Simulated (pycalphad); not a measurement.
An equivalent pycalphad script:

```python
from pycalphad import Database, equilibrium, calculate, variables as v
import numpy as np
db = Database('COST507.tdb')
comps = ['TI', 'FE', 'VA']
phases = ['BCC_A2', 'FCC_A1', 'FETI', 'HCP_A3', 'LAVES_C14', 'LIQUID']
eq = equilibrium(db, comps, phases, {v.X('FE'): 0.336, v.T: np.arange(2150, 499, -50), v.P: 101325, v.N: 1}, output=['HM', 'SM'])
```

CALPHAD calculation (pycalphad, COST 507 light-alloy database (1999)), 1 atm. These are 1990s assessments: newer ones move some temperatures and phases. Phase fractions are per mole of atoms. Kinetics are ignored, which matters at the lower temperatures.

Results at three of the temperatures:

```
T = 1850.00 K, P = 101325 Pa, N = 1 mol of atoms
G = -132648 J/mol, H = 55125 J/mol, S = 101.50 J/(mol K)  (SER reference)
chemical potentials (J/mol): Ti -122575, Fe -152553
phase             fraction      x(Ti)      x(Fe)
LIQUID              1.0000     0.6640     0.3360
```

```
T = 1500.00 K, P = 101325 Pa, N = 1 mol of atoms
G = -98686 J/mol, H = 40059 J/mol, S = 92.50 J/(mol K)  (SER reference)
chemical potentials (J/mol): Ti -89647, Fe -116549
phase             fraction      x(Ti)      x(Fe)
LIQUID              1.0000     0.6640     0.3360
```

```
T = 600.00 K, P = 101325 Pa, N = 1 mol of atoms
G = -35105 J/mol, H = -4442 J/mol, S = 51.10 J/(mol K)  (SER reference)
chemical potentials (J/mol): Ti -21557, Fe -61878
phase             fraction      x(Ti)      x(Fe)
FETI                0.6720     0.5000     0.5000
HCP_A3              0.3280     1.0000   1.62e-05
```

Changes of the phase set, refined by bisection:

| T (K) | phases above | phases below |
|---|---|---|
| 1445.9 | liquid | FETI + liquid |
| 1349.3 | FETI + liquid | bcc + FETI |
| 849.4 | bcc + FETI | FETI + hcp |

Database names, with the compositions (at.%) that they take in these runs: FETI: Ti 50 Fe 50. HCP_A3 is hcp.
